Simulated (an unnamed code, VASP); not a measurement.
# ZnTePtS2 (1T-PtSTe under honeycomb ZnS, AA) in two plane-wave programs, part 2 of 2

One calculation is typed for both programs; each brings its own data sets. How far apart do they land? Of the first pair: The structure shown is the start of the unnamed-code relaxation below; VASP solves that cell, so the two are compared at the walk's first step.

VASP 6.6.1 and the unnamed code.

So far: The starting structure; the unnamed code: relaxation, PBEsol with D3(BJ); VASP: single point, PBEsol with D3(BJ), start cell, pair 1.

## (3) VASP: single point, PBEsol with D3(BJ), start cell, pair 1 (continued)

Level of this step: PBEsol with D3(BJ); plane waves and PAW (Te, Pt, S, Zn) (VASP).

Numbers of over 12 decimals in the logs are rounded to 6 here.

Parts of OUTCAR (step 3):

```text
ion  position               nearest neighbor table
   1  0.667  0.333  0.436-   2 2.65   2 2.65   2 2.65   3 3.22   3 3.22   3 3.22
   2  1.000  1.000  0.471-   3 2.39   3 2.39   3 2.39   1 2.65   1 2.65   1 2.65
   3  0.333  0.667  0.492-   2 2.39   2 2.39   2 2.39   1 3.22   1 3.22   1 3.22
   4  0.667  0.333  0.564-   5 2.22   5 2.22   5 2.22
   5  0.333  0.667  0.564-   4 2.22   4 2.22   4 2.22

  LATTYP: Found a hexagonal cell.
 ALAT       =     3.8425000000
 C/A-ratio  =    10.8362464541

 Subroutine GETGRP returns: Found  6 space group operations
 (whereof  6 operations were pure point group operations)

The static configuration has the point symmetry C_3v.

 Found     19 irreducible k-points:

   k-points           NKPTS =     19   k-points in BZ     NKDIM =     19   number of bands    NBANDS=     26

   dimension x,y,z NGX =    28 NGY =   28 NGZ =  280
   dimension x,y,z NGXF=    56 NGYF=   56 NGZF=  560

   ENCUT  =  400.0 eV  29.40 Ry    5.42 a.u.   6.27  6.27 67.90*2*pi/ulx,y,z

   NELECT =      40.0000    total number of electrons

 k-points in reciprocal lattice and weights: Automatic mesh
   0.00000000  0.00000000  0.00000000       0.007
   0.08333333 -0.00000000  0.00000000       0.042
   0.16666667 -0.00000000  0.00000000       0.042
   0.25000000  0.00000000  0.00000000       0.042
   0.33333333  0.00000000  0.00000000       0.042
   0.41666667 -0.00000000  0.00000000       0.042
   0.50000000  0.00000000  0.00000000       0.021
   0.08333333  0.08333333  0.00000000       0.042
   0.16666667  0.08333333  0.00000000       0.083
[...]
0.33333333  0.25000000  0.00000000       0.083
   0.33333333  0.33333333  0.00000000       0.014

 dipolmoment           0.000000      0.000000      0.098790 electrons x Angstroem

 average (electrostatic) potential at core
       1 -97.7529       2 -77.6190       3 -95.0837       4 -93.4594       5 -41.2358

 E-fermi :  -2.8571

 k-point     1 :       0.0000    0.0000    0.0000
  band No.  band energies     occupation
    ...
     16      -3.6519      2.00000
     17      -3.6519      2.00000
     18      -3.4563      1.99999
     19      -3.3039      1.99974
     20      -3.3039      1.99974
     21      -0.6248      0.00000
     22      -0.6248      0.00000
     23      -0.4338      0.00000
     24       0.2827      0.00000
     25       1.2971      0.00000
    ...

 k-point     2 :       0.0833   -0.0000    0.0000
  band No.  band energies     occupation
    ...
     16      -4.1236      2.00000
     17      -3.7954      2.00000
     18      -3.7109      2.00000
     19      -3.4258      1.99998
     20      -3.1483      1.99411
     21      -1.1272      0.00000
     22      -0.7566      0.00000
     23      -0.0006      0.00000
     24       0.5365      0.00000
     25       1.4396      0.00000
    ...

 k-point     3 :       0.1667   -0.0000    0.0000
  band No.  band energies     occupation
    ...
     16      -4.8211      2.00000
     17      -4.4062      2.00000
     18      -3.9497      2.00000
     19      -3.7286      2.00000
     20      -3.0072      1.90532
     21      -1.9721      0.00000
     22      -0.9737      0.00000
     23       0.6971      0.00000
     24       0.9938      0.00000
     25       1.7039      0.00000
    ...

 Edisp (eV)   -1.26999

  Total      -0.58735    -0.58735     0.13658    -0.00000    -0.00000     0.00000
  in kB      -1.76749    -1.76749     0.41100    -0.00000    -0.00000     0.00000
  external pressure =       -1.04 kB  Pullay stress =        0.00 kB

  energy-cutoff  :      400.00
  volume of cell :      532.42
      direct lattice vectors                 reciprocal lattice vectors
     3.842500000  0.000000000  0.000000000     0.260247235  0.150253794  0.000000000
    -1.921250000  3.327703000  0.000000000     0.000000000  0.300507587  0.000000000
     0.000000000  0.000000000 41.638277000     0.000000000  0.000000000  0.024016364

 POSITION                                       TOTAL-FORCE (eV/Angst)
 -----------------------------------------------------------------------------------
      1.92125      1.10923     18.15000        -0.000000     -0.000000      0.261086
      1.92125      3.32770     19.59385        -0.000000      0.000000     -1.949141
      0.00000      2.21847     20.48828         0.000000      0.000000      1.993237
      1.92125      1.10923     23.48828         0.000000      0.000000      0.066375
      0.00000      2.21847     23.48828        -0.000000      0.000000     -0.371556
 -----------------------------------------------------------------------------------
    total drift:                               -0.000004      0.000525     -0.002738

  FREE ENERGIE OF THE ION-ELECTRON SYSTEM (eV)
  ---------------------------------------------------
  free  energy   TOTEN  =       -23.8280895427 eV

  energy  without entropy=      -23.8220073575  energy(sigma->0) =      -23.82504845

 vacuum level on the upper side and lower side of the slab         2.730         1.332

 total charge
# of ion       s       p       d       tot
------------------------------------------
    1        1.396   1.904   0.062   3.362
    2        0.679   0.733   8.058   9.470
    3        1.349   2.248   0.000   3.597
    4        1.303   2.433   0.000   3.736
    5        0.563   0.499   9.797  10.859
--------------------------------------------------
tot          5.290   7.818  17.917  31.024

[... 3 further parts left out ...]
```

## (4) Comparison

Known differences besides the potentials themselves: the unnamed code cuts the interaction across the vacuum, VASP repeats the sheet with a dipole correction (LDIPOL); the data sets hold 58 valence electrons in the unnamed code (on its default PAW (the set named soft_2) files) and 40 in VASP; the cutoff is 420 eV in the unnamed code and 400 eV in VASP; the unnamed code makes its cores anew for this functional, VASP keeps those of its PBE data sets. Total energies have different zeros and are not compared.

Forces (eV/Å; atoms numbered as in POSCAR):

```
atom       unnamed x, y, z          VASP x, y, z
 Te1   0.000, 0.000, 0.245   0.000, 0.000, 0.261
 Pt2  0.000, 0.000, -1.938  0.000, 0.000, -1.949
  S3   0.000, 0.000, 2.005   0.000, 0.000, 1.993
  S4   0.000, 0.000, 0.065   0.000, 0.000, 0.066
 Zn5  0.000, 0.000, -0.378  0.000, 0.000, -0.372
```

The forces differ by 6.1 meV/Å r.m.s., which is 0.8 % of the r.m.s. force of 0.730 eV/Å (both taken over all components). Where the cell holds vacuum, a pressure given here is an average over it and none of the material.

## (5) the unnamed code: relaxation, PBEsol with D3(BJ)

This run makes the geometry at which the two programs are then compared.

The structure compared here is the end of the unnamed-code relaxation.

This is the run of step 2 again, met here at its other cell.

## (6) VASP: single point, PBEsol with D3(BJ), relaxed cell, pair 2

The same cell, functional, mesh and smearing now go to VASP, with its own data sets.

INCAR

```
SYSTEM = ZnTePtS2
PREC = Accurate
ENCUT = 400
EDIFF = 1E-06
NELM = 120
ISMEAR = -1
SIGMA = 0.05
LREAL = .FALSE.
ALGO = Normal
GGA = PS
IVDW = 12
NBANDS = 26
LASPH = .TRUE.
LORBIT = 11
LWAVE = .FALSE.
LCHARG = .FALSE.
ISIF = 2
LDIPOL = .TRUE.
IDIPOL = 3
DIPOL = 0.5 0.5 0.505
LVHAR = .TRUE.
GGA_COMPAT = .FALSE.
NELMDL = -8
KPAR = 2
```

POSCAR

```
ZnTePtS2
1.0
    3.7592816916      0.0000000000      0.0000000000
   -1.8796408458      3.2556334449      0.0000000000
    0.0000000000      0.0000000000     41.6382765580
Te Pt S Zn
1 1 2 1
Direct
    0.6666666667      0.3333333333      0.4352567648
    0.0000000000      1.0000000000      0.4702157679
    0.3333333334      0.6666666666      0.4974797130
    0.6666666667      0.3333333333      0.5679856038
    0.3333333334      0.6666666666      0.5557920669
```

KPOINTS

```
Automatic mesh
0
Gamma
12 12 1
0 0 0
```

Potentials, in the order of the species: Te, Pt, S and Zn (PBE family, release 64).

The run is started by

```sh
$ mpirun -np 2 vasp_std
```

Log:

```text
[banner, memory and clock lines left out]
running    2 mpi-ranks, on    1 nodes
[...]
[... a notice as in an earlier step ...]

 LDA part: xc-table for (Slater+PW92), standard interpolation
 POSCAR, INCAR and KPOINTS ok, starting setup
[...]
entering main loop
       N       E                     dE             d eps       ncg     rms          rms(c)
DAV:   1     0.265287324261E+03    0.26529E+03   -0.12343E+04  1084   0.926E+02
DAV:   2     0.107661560603E+02   -0.25452E+03   -0.24717E+03  1424   0.210E+02
DAV:   3    -0.238569714769E+02   -0.34623E+02   -0.34353E+02  1272   0.852E+01
DAV:   4    -0.247549094874E+02   -0.89794E+00   -0.89493E+00  1312   0.157E+01
[...]
DAV:  29    -0.228725949929E+02   -0.13236E-05   -0.76809E-08   778   0.341E-03    0.505E-04
DAV:  30    -0.228725961963E+02   -0.12033E-05   -0.31109E-08   808   0.145E-03    0.292E-04
DAV:  31    -0.228725969517E+02   -0.75539E-06   -0.10076E-08   800   0.787E-04
   1 F= -.24212768E+02 E0= -.24208154E+02  d E =-.922762E-02
```

From OUTCAR (step 6):

```text
 Edisp (eV)   -1.34017

  Total      -0.05044    -0.05044    -0.03782     0.00000     0.00000     0.00000
  in kB      -0.15859    -0.15859    -0.11892     0.00000     0.00000     0.00000
  external pressure =       -0.15 kB  Pullay stress =        0.00 kB

 POSITION                                       TOTAL-FORCE (eV/Angst)
 -----------------------------------------------------------------------------------
      1.87964      1.08521     18.12334        -0.000000      0.000000      0.011257
      0.00000      0.00000     19.57897        -0.000000      0.000000     -0.007446
      0.00000      2.17042     20.71420        -0.000000      0.000000     -0.029456
      1.87964      1.08521     23.64994        -0.000000     -0.000000      0.019723
      0.00000      2.17042     23.14222         0.000000     -0.000000      0.005922
 -----------------------------------------------------------------------------------
    total drift:                                0.000000     -0.000001      0.001583

  FREE ENERGIE OF THE ION-ELECTRON SYSTEM (eV)
  ---------------------------------------------------
  free  energy   TOTEN  =       -24.2127676332 eV

  energy  without entropy=      -24.2035400145  energy(sigma->0) =      -24.20815382

[... 1 part as in an earlier step ...]

[... 2 further parts left out ...]
[key lines of the parts left out:]
E-fermi :  -3.0932
```

## (7) Side by side

What differs besides the data sets and the points named for the pairs above, as far as they apply: the data sets hold 58 valence electrons in the unnamed code (on its default PAW (the set named soft_2) files) and 40 in VASP. Total energies have different zeros and are not compared.

The largest component of a force difference here is 31 meV/Å. Where the cell holds vacuum, a pressure given here is an average over it and none of the material.

## (8) Outcome

```
r.m.s. force difference (single point, PBEsol with D3(BJ), start cell, pair 1)   : 0.84 % of the r.m.s. force
r.m.s. force difference (single point, PBEsol with D3(BJ), relaxed cell, pair 2) : 10 meV/Å
```

In words: The r.m.s. force difference is 10 meV/Å (single point, PBEsol with D3(BJ), relaxed cell, pair 2), within the 12 meV/Å picked in this series as the mark of a large difference. The data sets hold unlike numbers of valence electrons (58 in the unnamed code and 40 in VASP), so part of the differences may come from the potentials. How closely two codes agree says nothing of how well the functional describes the real material.

[Lines on the potential files, build, host, timing and source positions are cut from VASP's logs without a mark.]

[Logs are printed without paths, hosts, clocks, repeated set-up lines and the standing remarks that a program may print on its own settings, such as how far it seeks lower states.]

[Hosts, paths, dates, database ids (printed as entryN), source tags and the programs' standing remarks are cut or masked in the printed files.]

[VASP runs that did not converge can be left out without a line of their own.]
